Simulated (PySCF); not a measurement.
Gas-phase reaction: H₂S₂ = S₂ + 2 H

Method: PySCF energies (xtb for GFN2) plus ideal-gas RRHO corrections (1 bar). † marks an energy on the PBE0/def2-TZVP geometry and frequencies; other levels use their own. CCSD(T) freezes the core. 6-31G* has spherical d functions here. Open shells (unrestricted): S₂ (multiplicity 3), H (multiplicity 2); the rest are closed-shell singlets. GFN2 has no spin-polarisation term. No R ln 2 is added for the mirror-image form of H₂S₂. CCSD(T) isn't extrapolated to the basis-set limit; its ΔH°(298 K) is 505.1 kJ in def2-SVP and 538.3 kJ in def2-TZVPP. The harmonic model lacks anharmonicity and excited electronic states, which grow with temperature; levels with a mode under 35 cm⁻¹ are left out. Internal rotation in H₂S₂ is treated as a harmonic vibration of one conformer, which makes the entropy rough.

| level | ΔE electronic, kJ | ΔH°(298 K), kJ | ΔS°(298 K), J/K | ΔG°(2500 K), kJ |
|---|---|---|---|---|
| BLYP/def2-TZVP† | 544 | 509 | 206 | -52 |
| CCSD(T)/def2-TZVPP† | 573 | 538 | 206 | -23 |
| GFN2-xTB | 655 | 626 | 203 | 78 |
| HF/6-31G* | 424 | 385 | 206 | -180 |
| HF/def2-TZVP† | 431 | 397 | 206 | -165 |
| PBE/def2-SVP | 536 | 504 | 205 | -52 |
| PBE0/def2-SVP† | 548 | 514 | 206 | -47 |
| PBE0/def2-TZVP | 556 | 522 | 206 | -39 |
| r2SCAN/def2-TZVP† | 550 | 516 | 206 | -45 |
| LDA/def2-TZVP† | 627 | 593 | 206 | 32 |
| ωB97M-V/def2-TZVP† | 586 | 552 | 206 | -10 |
ΔH° is lowest at HF/6-31G* and highest at GFN2-xTB. No reference value is set beside these.
